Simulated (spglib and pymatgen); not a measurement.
Cs2RbAsF6: a form to analyse

Input:

```xyz
10
Lattice="0.0000 4.7950 4.7950 4.7950 0.0000 4.7950 4.7950 4.7950 0.0000" Properties=species:S:1:pos:R:3 pbc="T T T"
Cs     7.1925     7.1925     7.1925
Cs     2.3975     2.3975     2.3975
Rb     4.7950     4.7950     4.7950
As     0.0000     0.0000     0.0000
F      2.0817     4.7950     4.7950
F      7.5083     4.7950     4.7950
F      4.7950     2.0817     4.7950
F      4.7950     7.5083     4.7950
F      4.7950     4.7950     2.0817
F      4.7950     4.7950     7.5083
```

### Question
Determine the space group and list the independent atoms.

### Answer
Cubic, point group m-3m, Pearson symbol cF40; the primitive cell holds 10 atoms. Sites, in one of the equivalent choices of origin:

Space group Fm-3m (No. 225); a = b = c = 9.590 Å, α = β = γ = 90.00°

```
atom  site  symmetry       x       y       z
----  ----  --------  ------  ------  ------
Cs      8c      -43m  0.2500  0.2500  0.2500
Rb      4b      m-3m  0.5000  0.5000  0.5000
As      4a      m-3m  0.0000  0.0000  0.0000
F      24e      4m.m  0.0000  0.0000  0.2171
```

The structure is the DFT-relaxed one (GGA, GGA+U or r2SCAN) of Materials Project entry mp-1111968. (spglib and pymatgen; tolerance 0.01 Å.)
